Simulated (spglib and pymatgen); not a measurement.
```
Rh3S4
1.0
    5.20864    -5.40389     0.00000
    5.20864     5.40389     0.00000
   -1.92759     0.00000     5.96184
Rh S
9 12
Direct
  0.16040   0.83960   0.00000
  0.83960   0.16040   0.00000
  0.00000   0.00000   0.50000
  0.35010   0.35010   0.05320
  0.64990   0.64990   0.94680
  0.78340   0.49140   0.54940
  0.21660   0.50860   0.45060
  0.50860   0.21660   0.45060
  0.49140   0.78340   0.54940
  0.85930   0.44070   0.89950
  0.14070   0.55930   0.10050
  0.55930   0.14070   0.10050
  0.44070   0.85930   0.89950
  0.11790   0.11790   0.88880
  0.88210   0.88210   0.11120
  0.03240   0.71580   0.61410
  0.96760   0.28420   0.38590
  0.28420   0.96760   0.38590
  0.71580   0.03240   0.61410
  0.58440   0.58440   0.27300
  0.41560   0.41560   0.72700
```

Question: Compute the reciprocal basis b1, b2, b3 (a_i·b_j = 2π δ_ij).

Answer: rows in 1/Å:
```
 0.6032  -0.5814   0.1950
 0.6032   0.5814   0.1950
 0.0000   0.0000   1.0539
```

Zone volume 0.7391 Å⁻³.

Question: How many irreducible k-points remain of a Γ-centred 6×6×6 mesh, with time reversal?

Answer: 68 of 216.

Coordinates from mp-29841 of the Materials Project (computed, not measured). (spglib and pymatgen; tolerance 0.01 Å.)
